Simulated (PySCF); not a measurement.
(1-fluorocyclopropyl)methanol (C4H7FO), SMILES C(C1(F)CC1)O.

The structure is a stationary point at TPSSh-D3(BJ)/def2-SVP. One conformer was computed; it need not be the lowest.

Two levels are set side by side: TDDFT-PBE/def2-SVPD (PySCF) and TDDFT-CAM-B3LYP/def2-SVPD (PySCF). Vertical, same geometry. The lowest singlet is HOMO→LUMO 99 % with PBE and HOMO→LUMO 56 %, HOMO→LUMO+1 30 % with the other functional; states are paired by order. Differences are taken from unrounded values.

```csv
quantity,TDDFT-PBE
lowest singlet excitation (eV),6.41
lowest triplet excitation (TDA) (eV),6.22
```

### Question
These are the TDDFT-PBE values. What does TDDFT-CAM-B3LYP give? (An estimate is asked for; the answer gives what the named calculation found.)

### Answer

```
quantity                              TDDFT-CAM-B3LYP  TDDFT-PBE minus TDDFT-CAM-B3LYP
------------------------------------  ---------------  -------------------------------
lowest singlet excitation (eV)                   7.44                            -1.04
lowest triplet excitation (TDA) (eV)             7.10                            -0.88
```

Functionals without exact exchange tend to place singlet excitations lower, as here. Differences between two approximate levels are no errors against the true value.

Rough cost on one machine, each run with all the roots and properties that it gave: TDDFT-CAM-B3LYP against TDDFT-PBE about 9 times.
